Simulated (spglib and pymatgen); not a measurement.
```cif
data_P4Ti2W2
_chemical_formula_sum 'Ti2 P4 W2'
_space_group_name_H-M_alt 'Imm2'
_space_group_IT_number 44
_space_group_name_Hall 'I 2 -2'
_cell_length_a 3.21663
_cell_length_b 3.28485
_cell_length_c 11.14801
_cell_angle_alpha 90.000
_cell_angle_beta 90.000
_cell_angle_gamma 90.000
loop_
_atom_site_label
_atom_site_type_symbol
_atom_site_symmetry_multiplicity
_atom_site_Wyckoff_symbol
_atom_site_fract_x
_atom_site_fract_y
_atom_site_fract_z
_atom_site_occupancy
Ti1 Ti 2 a 0.00000 0.00000 0.99721 1
P1 P 2 b 0.00000 0.50000 0.16514 1
P2 P 2 a 0.00000 0.00000 0.41716 1
W1 W 2 b 0.50000 0.00000 0.25249 1
```

### Question
Describe the stacking of atomic layers parallel to (011) and the surface mesh of an ideal cut.

### Answer
Surface mesh 3.217 Å × 6.029 Å, angle 105.5°, area 18.69 Å². The stacking repeats (up to a lateral shift) every 3.151 Å. Layers (atoms within 0.1 Å grouped), per mesh:

```tsv
layer	height (Å)	atoms	gap to next (Å)
1	0.00	Ti	0.80
2	0.80	W	0.52
3	1.32	P	0.78
4	2.10	P	1.05
```

Structure: Materials Project mp-1216676, relaxed with DFT. Worked out with spglib and pymatgen to 0.01 Å.
